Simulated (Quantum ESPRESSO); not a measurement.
Output of a Quantum ESPRESSO run (abridged):

```
     G-vector sticks info
     --------------------
     sticks:   dense  smooth     PW     G-vecs:    dense   smooth      PW
     Sum        2173    1075    313                66953    23589    3719

     bravais-lattice index     =            0
     lattice parameter (alat)  =       9.9381  a.u.
     unit-cell volume          =     694.0480 (a.u.)^3
     number of atoms/cell      =            6
     number of atomic types    =            2
     number of electrons       =        84.00
     number of Kohn-Sham states=           50
     kinetic-energy cutoff     =      40.0000  Ry
     charge density cutoff     =     320.0000  Ry
     scf convergence threshold =      1.0E-11
     mixing beta               =       0.7000
     number of iterations used =            8  plain     mixing
     Exchange-correlation= SLA  PZ   NOGX NOGC
                           (   1   1   0   0   0   0   0)

     crystal axes: (cart. coord. in units of alat)
               a(1) = (   0.000000   0.707107   0.707107 )
               a(2) = (   0.707107   0.000000   0.707107 )
               a(3) = (   0.707107   0.707107   0.000000 )

     reciprocal axes: (cart. coord. in units 2 pi/alat)
               b(1) = ( -0.707107  0.707107  0.707107 )
               b(2) = (  0.707107 -0.707107  0.707107 )
               b(3) = (  0.707107  0.707107 -0.707107 )

     ./zr_lda_v1.uspp.F.UPF
     Pseudo is Ultrasoft + core correction, Zval = 12.0
     Using radial grid of  887 points,  6 beta functions with:
     Q(r) pseudized with  6 coefficients,  rinner =    1.200   1.200   1.200
                                                       1.200   1.200

     ./ir_lda_v1.2.uspp.F.UPF
     Pseudo is Ultrasoft + core correction, Zval = 15.0
     Using radial grid of  983 points,  7 beta functions with:
     Q(r) pseudized with  8 coefficients,  rinner =    1.400   1.400   1.400
                                                       1.400   1.400

   [... lines left out ...]

   Crystallographic axes

     site n.     atom                  positions (cryst. coord.)
         1        Zr     tau(   1) = ( -0.0008690  0.0025540 -0.0022930  )
         2        Zr     tau(   2) = (  0.2548710  0.2411030  0.2555180  )
         3        Ir     tau(   3) = (  0.1240470  0.6295640  0.6176940  )
         4        Ir     tau(   4) = (  0.6202760  0.6246960  0.1241520  )
         5        Ir     tau(   5) = (  0.6260940  0.1281170  0.6251130  )
         6        Ir     tau(   6) = (  0.6255810  0.6239650  0.6298150  )

     number of k points=    36  Methfessel-Paxton smearing, width (Ry)=  0.0073
                       cart. coord. in units 2pi/alat
        k(    1) = (   0.0000000   0.0000000   0.0000000), wk =   0.0312500
        k(    2) = (   0.1767767   0.1767767  -0.1767767), wk =   0.0625000
        k(    3) = (  -0.3535534  -0.3535534   0.3535534), wk =   0.0312500
   [... 33 lines left out ...]

     Dense  grid:    66953 G-vectors     FFT dimensions: (  60,  60,  60)

     Smooth grid:    23589 G-vectors     FFT dimensions: (  45,  45,  45)

     Initial potential from superposition of free atoms

     starting charge      81.9963, renormalised to      84.0000

     negative rho (up, down):  1.574E+00 0.000E+00
     Self-consistent Calculation

     iteration #  1     ecut=    40.00 Ry     beta= 0.70
     Davidson diagonalization with overlap

---- Real-time Memory Report at c_bands before calling an iterative solver
           312 MiB given to the printing process from OS
           133 MiB allocation reported by mallinfo(arena+hblkhd)
------------------
     ethr =  1.00E-02,  avg # of iterations =  2.0

     negative rho (up, down):  1.236E+00 0.000E+00

     total energy              =    -920.83670861 Ry
     estimated scf accuracy    <       8.79429519 Ry

     iteration #  2     ecut=    40.00 Ry     beta= 0.70
     Davidson diagonalization with overlap

---- Real-time Memory Report at c_bands before calling an iterative solver
           406 MiB given to the printing process from OS
           150 MiB allocation reported by mallinfo(arena+hblkhd)
------------------
     ethr =  1.00E-02,  avg # of iterations =  5.3

     negative rho (up, down):  1.372E+00 0.000E+00

     total energy              =    -924.57555692 Ry
   [... lines left out ...]
     estimated scf accuracy    <       3.27955664 Ry

   [... 26 blocks of this kind left out ...]

     iteration # 30     ecut=    40.00 Ry     beta= 0.70
     Davidson diagonalization with overlap

---- Real-time Memory Report at c_bands before calling an iterative solver
           418 MiB given to the printing process from OS
           160 MiB allocation reported by mallinfo(arena+hblkhd)
------------------
     ethr =  1.00E-13,  avg # of iterations =  2.1

     negative rho (up, down):  1.359E+00 0.000E+00

     total energy              =    -926.41060040 Ry
     estimated scf accuracy    <          5.2E-11 Ry

     iteration # 31     ecut=    40.00 Ry     beta= 0.70
     Davidson diagonalization with overlap

---- Real-time Memory Report at c_bands before calling an iterative solver
           418 MiB given to the printing process from OS
           160 MiB allocation reported by mallinfo(arena+hblkhd)
------------------
     ethr =  1.00E-13,  avg # of iterations =  1.1

     negative rho (up, down):  1.359E+00 0.000E+00
     End of self-consistent calculation

          k = 0.0000 0.0000 0.0000 (  2975 PWs)   bands (ev):

   -30.2046 -29.6892 -29.6846 -29.6825 -29.5393 -29.5067 -29.5048 -29.4472
   -29.1978 -29.1924 -29.1918 -29.1897 -29.1869 -29.1823  -7.7135  -7.6967
    -7.6713  -7.4494  -7.4278  -7.4128  10.2252  12.6871  13.3566  13.3827
    13.3984  14.8480  14.8540  15.0633  15.0687  15.0706  18.0557  18.0593
    18.2758  18.3111  18.3322  18.6912  18.7002  18.7896  18.8008  18.8157
    18.8636  18.9002  18.9399  20.7592  21.1965  21.2257  21.2859  21.8631
    21.8680  21.8754

     occupation numbers
     1.0000   1.0000   1.0000   1.0000   1.0000   1.0000   1.0000   1.0000
     1.0000   1.0000   1.0000   1.0000   1.0000   1.0000   1.0000   1.0000
     1.0000   1.0000   1.0000   1.0000   1.0000   1.0000   1.0000   1.0000
     1.0000   1.0000   1.0000   1.0000   1.0000   1.0000   1.0000   1.0000
     1.0000   1.0000   1.0000   1.0000   1.0000   1.0000   1.0000   1.0000
     1.0000   1.0000   1.0000  -0.0000  -0.0000  -0.0000  -0.0000  -0.0000
    -0.0000  -0.0000

          k = 0.1768 0.1768-0.1768 (  2947 PWs)   bands (ev):

   -30.1263 -29.6857 -29.6554 -29.6503 -29.5269 -29.4838 -29.4806 -29.4565
   -29.2800 -29.2494 -29.2417 -29.1973 -29.1917 -29.1880  -7.7128  -7.6994
    -7.6824  -7.4392  -7.4293  -7.4106  10.8630  13.1587  13.6571  13.6935
    13.7137  14.7058  15.0656  15.0774  15.3146  15.3199  17.1401  17.3883
    17.3946  17.5540  17.5619  18.0517  18.5847  18.6053  18.7305  18.9548
    18.9662  19.4383  19.6603  19.6770  20.6328  20.6697  21.7940  21.7966
    21.8664  22.4266

     occupation numbers
     1.0000   1.0000   1.0000   1.0000   1.0000   1.0000   1.0000   1.0000
     1.0000   1.0000   1.0000   1.0000   1.0000   1.0000   1.0000   1.0000
     1.0000   1.0000   1.0000   1.0000   1.0000   1.0000   1.0000   1.0000
     1.0000   1.0000   1.0000   1.0000   1.0000   1.0000   1.0000   1.0000
     1.0000   1.0000   1.0000   1.0000   1.0000   1.0000   1.0000   1.0000
     1.0000   1.0020   0.6243   0.4843  -0.0000  -0.0000  -0.0000  -0.0000
    -0.0000  -0.0000

   [... 34 blocks of this kind left out ...]

   [... lines left out ...]
     the Fermi energy is    19.6752 ev
!    total energy              =    -926.41060040 Ry
   [... lines left out ...]
     internal energy E=F+TS    =    -926.41073754 Ry

     The total energy is F=E-TS. E is the sum of the following terms:
     one-electron contribution =    -127.06940390 Ry
     hartree contribution      =     123.69789982 Ry
     xc contribution           =    -236.39083590 Ry
     ewald contribution        =    -686.64839757 Ry

     convergence has been achieved in  31 iterations

     negative rho (up, down):  1.359E+00 0.000E+00

     Forces acting on atoms (cartesian axes, Ry/au):

     atom    1 type  1   force =    -0.00118873    0.00318242   -0.00222595
     atom    2 type  1   force =     0.00190525   -0.00621425    0.00251407
     atom    3 type  2   force =     0.00437208    0.00590324    0.00162884
     atom    4 type  2   force =     0.00308498    0.00776611    0.00696131
     atom    5 type  2   force =     0.00085388    0.00411072   -0.00204249
     atom    6 type  2   force =    -0.00902746   -0.01474824   -0.00683579

     Total force =     0.024648     Total SCF correction =     0.000007

     negative rho (up, down):  1.359E+00 0.000E+00
          total   stress  (Ry/bohr**3)                   (kbar)     P=     -138.42
  -0.00093831   0.00001307  -0.00001442         -138.03        1.92       -2.12
   0.00001307  -0.00094093   0.00000402            1.92     -138.42        0.59
  -0.00001442   0.00000402  -0.00094370           -2.12        0.59     -138.82

   JOB DONE.
```

Task: Write an input that gives this output.

Result: Other spellings and defaults could give the same log, and not every line can be read from it. The input that was run (DFT, LDA (PZ), plane waves, GBRV 1.5 ultrasoft (LDA) pseudopotentials):

```fortran
&CONTROL
 calculation = 'scf'
 prefix = 'pwscf'
 outdir = './work'
 pseudo_dir = './'
 verbosity = 'high'
 tprnfor = .true.
 tstress = .true.
/
&SYSTEM
 ibrav = 0
 nat = 6
 ntyp = 2
 ecutwfc = 40
 ecutrho = 320
 occupations = 'smearing'
 smearing = 'methfessel-paxton'
 degauss = 0.0073499
/
&ELECTRONS
 conv_thr = 1.0e-11
 mixing_beta = 0.7
/
ATOMIC_SPECIES
Zr    91.2240  zr_lda_v1.uspp.F.UPF
Ir   192.2170  ir_lda_v1.2.uspp.F.UPF
ATOMIC_POSITIONS {crystal}
Zr   -0.0008690000    0.0025540000   -0.0022930000
Zr    0.2548710000    0.2411030000    0.2555180000
Ir    0.1240470000    0.6295640000    0.6176940000
Ir    0.6202760000    0.6246960000    0.1241520000
Ir    0.6260940000    0.1281170000    0.6251130000
Ir    0.6255810000    0.6239650000    0.6298150000
K_POINTS {automatic}
4 4 4  0 0 0
CELL_PARAMETERS {bohr}
   0.0000000000     7.0272678479     7.0272678479
   7.0272678479     0.0000000000     7.0272678479
   7.0272678479     7.0272678479     0.0000000000
```

The starting cell comes from a database of computed structures (which also holds hypothetical and non-ambient phases and stackings), without a prior relaxation at this level. Its atoms were displaced at random from the sites of space group no. 227. Spin polarisation is off. With a pressure of about -14 GPa the cell is away from its equilibrium volume at this level.
